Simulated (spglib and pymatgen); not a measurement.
Total pair distribution g(r) of the ideal crystal, all pairs weighted alike, broadened by a Gaussian of σ = 0.08 Å:

(r (Å), g(r)): (1.0, 0.00); (1.1, 0.01); (1.2, 0.13); (1.3, 0.58); (1.4, 0.54); (1.5, 0.11); (1.6, 0.00); (1.7, 0.01); (1.8, 0.20); (1.9, 0.89); (2.0, 1.15); (2.1, 0.69); (2.2, 0.17); (2.3, 0.16); (2.4, 0.75); (2.5, 1.65); (2.6, 2.32); (2.7, 1.49); (2.8, 1.25); (2.9, 0.92); (3.0, 0.33); (3.1, 0.54); (3.2, 1.29); (3.3, 1.47); (3.4, 0.96); (3.5, 0.98); (3.6, 1.47); (3.7, 1.31); (3.8, 1.10); (3.9, 1.21); (4.0, 1.31); (4.1, 1.14); (4.2, 0.93); (4.3, 0.92); (4.4, 0.97); (4.5, 0.99); (4.6, 0.62); (4.7, 0.60); (4.8, 0.50); (4.9, 0.29); (5.0, 0.49); (5.1, 1.00); (5.2, 1.33); (5.3, 0.77); (5.4, 0.53); (5.5, 0.90); (5.6, 1.18); (5.7, 1.40); (5.8, 1.70); (5.9, 1.63); (6.0, 1.54)

### Question
Pick the candidate that matches the pair distribution.
A) Ce7C3I10, P-1 (No. 2), a = 9.7335 Å, b = 11.7141 Å, c = 13.8918 Å, α = 79.58°, β = 71.27°, γ = 66.17°
B) Ce12(ReC3)5, P-62m (No. 189), a = b = 10.8451 Å, c = 5.2142 Å, α = β = 90.00°, γ = 120.00°
C) Ce2Re3Si5, P4/mnc (No. 128), a = b = 10.9913 Å, c = 5.6015 Å, α = β = γ = 90.00°

### Answer
B, Ce12(ReC3)5, P-62m (No. 189), a = b = 10.8451 Å, c = 5.2142 Å, α = β = 90.00°, γ = 120.00°

Other candidates: Ce7C3I10, DFT-relaxed, Materials Project mp-568922; Ce2Re3Si5, DFT-relaxed, Materials Project mp-1197667.

Coordinates from mp-1203675 of the Materials Project (computed, not measured). (spglib and pymatgen; tolerance 0.01 Å.)
